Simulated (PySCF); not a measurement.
Gas-phase reaction: SiO + 2 H2O + 2 SiH4 → 3 H3SiOH

Computed with PySCF and rigid-rotor harmonic-oscillator thermochemistry at 1 bar. † marks an energy on the PBE0/def2-TZVP geometry and frequencies; other levels use their own. MP2 freezes the core. 6-31G* has spherical d functions here. All species are closed-shell singlets. B3LYP is the form with VWN-RPA correlation. H3SiOH: computed as isolated molecules; such fragments, hydroxides, amides, oligomers or adducts are transient or little studied in the gas. MP2 isn't extrapolated to the basis-set limit; its ΔH°(298 K) is -308.5 kJ in def2-SVP and -340.0 kJ in def2-TZVPP. The harmonic model lacks anharmonicity and excited electronic states, which grow with temperature; levels with a mode under 35 cm⁻¹ are left out. Internal rotation in H3SiOH is treated as a harmonic vibration of one conformer, which makes the entropy rough.

| level | ΔE electronic, kJ | ΔH°(298 K), kJ | ΔS°(298 K), J/K | ΔG°(2000 K), kJ |
|---|---|---|---|---|
| B3LYP/6-31G* | -328 | -319 | -229 | 104 |
| B3LYP/def2-TZVP† | -335 | -327 | -225 | 87 |
| M06-2X/def2-TZVP† | -378 | -370 | -225 | 43 |
| MP2/def2-SVP† | -316 | -309 | -225 | 105 |
| PBE0/def2-TZVP | -360 | -352 | -225 | 61 |
ΔH° is lowest at M06-2X/def2-TZVP† and highest at MP2/def2-SVP†. No reference value is set beside these.
